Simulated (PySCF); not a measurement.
Gas-phase reaction: 2 AlCl3.H2O + Al2O2 = 2 AlCl2 + Al(OH)3 + AlCl2OH

Computed with PySCF (xtb for GFN2) and rigid-rotor harmonic-oscillator thermochemistry at 1 bar. S°(298 K) at PBE0/def2-TZVP differs from the NASA 1993 table for Al2O2 (-11 J/mol/K); whether the harmonic model or the table's entry is off was not settled. † marks an energy on the PBE0/def2-TZVP geometry and frequencies; other levels use their own. CCSD(T) freezes the core. Open shells (unrestricted): AlCl2 (multiplicity 2); the rest are closed-shell singlets. GFN2 has no spin-polarisation term. Adducts (AlCl3.H2O) have no counterpoise correction, and HF, PBE, BLYP, B3LYP and PBE0 lack dispersion. AlCl3.H2O, Al(OH)3, AlCl2OH: computed as isolated molecules; such fragments, hydroxides, amides, oligomers or adducts are transient or little studied in the gas. CCSD(T) isn't extrapolated to the basis-set limit; its ΔH°(298 K) is 139.6 kJ in def2-SVP and 98.4 kJ in def2-TZVPP. The harmonic model lacks anharmonicity and excited electronic states, which grow with temperature; levels with a mode under 35 cm⁻¹ are left out. Strong static correlation: Al2O2. Soft modes under 120 cm⁻¹ make the harmonic entropy rough for AlCl3.H2O. Warning, large T1 diagnostic: Al2O2 (CCSD(T)/def2-SVP†). Warning, point group unlike the PBE0 one: AlCl2OH (GFN2-xTB).

ΔH° and ΔS° at 298 K: BLYP/def2-TZVP† 49 kJ, 182 J/K; CCSD(T)/def2-SVP† 140 kJ, 182 J/K; GFN2-xTB -57 kJ, 140 J/K; HF/def2-TZVP† -156 kJ, 182 J/K.

**Question.** With the heat capacities included, give log10 K (1 bar) at 500, 800, 1000, 1800, 2000 K from BLYP/def2-TZVP†, CCSD(T)/def2-SVP†, GFN2-xTB, HF/def2-TZVP†.

**Answer.** 
| T (K) | BLYP/def2-TZVP† | CCSD(T)/def2-SVP† | GFN2-xTB | HF/def2-TZVP† |
|---|---|---|---|---|
| 500 | 4.4 | -5.1 | 13.2 | 25.8 |
| 800 | 6.2 | 0.3 | 10.8 | 19.6 |
| 1000 | 6.8 | 2.0 | 9.9 | 17.5 |
| 1800 | 7.7 | 5.0 | 8.2 | 13.6 |
| 2000 | 7.7 | 5.4 | 8.0 | 13.1 |
